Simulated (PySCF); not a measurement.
Gas-phase reaction: 2 CN + 2 C3H8 ⇌ 2 CH3NH2 + C6H6

Energies from PySCF (xtb for GFN2), thermal terms from the rigid-rotor harmonic-oscillator model, ideal gas at 1 bar. † marks an energy on the PBE0/def2-TZVP geometry and frequencies; other levels use their own. Open shells (unrestricted): CN (multiplicity 2); the rest are closed-shell singlets. GFN2 has no spin-polarisation term.

BLYP/def2-TZVP† gives ΔH°(298 K) = -602 kJ.

Problem. What do M06-2X/def2-TZVP†, PBE/def2-TZVP†, GFN2-xTB give?

Solution. M06-2X/def2-TZVP†: -669 kJ; PBE/def2-TZVP†: -663 kJ; GFN2-xTB: -676 kJ. For scale, ΔH°(298 K) is -602 kJ at this level, -686 kJ at ωB97M-V/def2-TZVP†, and runs from -806 to -602 kJ over the 13 levels computed.
